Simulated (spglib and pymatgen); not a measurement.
**Ti2HC structure problem**

Ti$_{2}$HC: trigonal, a = 3.0966 Å, b = 3.0966 Å, c = 14.3846 Å, α = 90.00°, β = 90.00°, γ = 120.00°.

Question: Give the spacings of the planes (012) and (3 -2 -1) and the angle between them.

Answer: d(012) = 2.513 Å, d(3 -2 -1) = 1.011 Å, angle between normals 101.6°; both lie in the zone [1 2 -1].

Question: Give the spacings of the planes (3 -1 2) and (-1 3 3) and the angle between them.

Answer: d(3 -1 2) = 1.004 Å, d(-1 3 3) = 0.992 Å, angle between normals 96.3°; both lie in the zone [-9 -11 8].

Question: Compute d for (0 3 -2) and (0 3 -1) and their interplanar angle.

Answer: d(0 3 -2) = 0.887 Å, d(0 3 -1) = 0.892 Å, angle between normals 3.5°; both lie in the zone [100].

Structure: Materials Project mp-1217074, relaxed with DFT. (spglib and pymatgen; tolerance 0.01 Å.)
